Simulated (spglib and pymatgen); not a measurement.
BaInCuF7: a form to analyse

The cell below is in an arbitrary setting: basis, origin, orientation and order of atoms are not standard.

```xyz
20
Lattice="0.3018 4.8525 6.4574 4.5284 0.0000 -6.4574 -4.5284 9.7049 6.4574" Properties=species:S:1:pos:R:3 pbc="T T T"
Ba     2.5817     4.3817    -2.1530
Ba     0.3175     6.6278     1.0757
Cu    -0.6637     7.9310     5.9188
Cu    -2.9279    12.7835     9.1475
F      2.7171     4.2539     1.5615
F      2.5351     6.5932    -0.5012
F     -1.7804     9.1064     7.0474
F     -1.5983    11.4456     9.1100
F      0.4838    11.6081     3.8187
F      0.6131     8.8981     2.6683
F      0.6659     9.2688     5.8813
F      0.4529     6.7556     4.7902
F     -1.9467     9.4242     4.3044
F      0.2708     4.4164     2.7275
F      0.3175     1.5853     1.0757
F      0.3236    13.7506     5.9406
F     -1.6511    11.8164     5.8970
F      2.5878     6.9639     2.7119
In    -0.8146    10.3572     2.6901
In    -3.0788    10.3572     5.9188
```

Question: What is the symmetry of this crystal? Give space group, standard cell and sites.

Answer: Monoclinic, point group 2/m, Pearson symbol mS40; the primitive cell holds 20 atoms. Sites, in one of the equivalent choices of origin:

Space group C2/c (No. 15); a = 9.6605 Å, b = 9.7049 Å, c = 7.8870 Å, α = γ = 90.00°, β = 125.04°

```
atom  site  symmetry       x       y       z
----  ----  --------  ------  ------  ------
Ba      4e         2  0.0000  0.6157  0.2500
In      4a        -1  0.0000  0.0000  0.0000
Cu      4d        -1  0.2500  0.2500  0.5000
F       8f         1  0.2837  0.3711  0.3252
F       4e         2  0.0000  0.0961  0.2500
F       8f         1  0.1151  0.6121  0.0058
F       8f         1  0.3538  0.3497  0.0034
```

Structure: Materials Project mp-1228148, relaxed with DFT. Analysis: spglib and pymatgen, 0.01 Å.
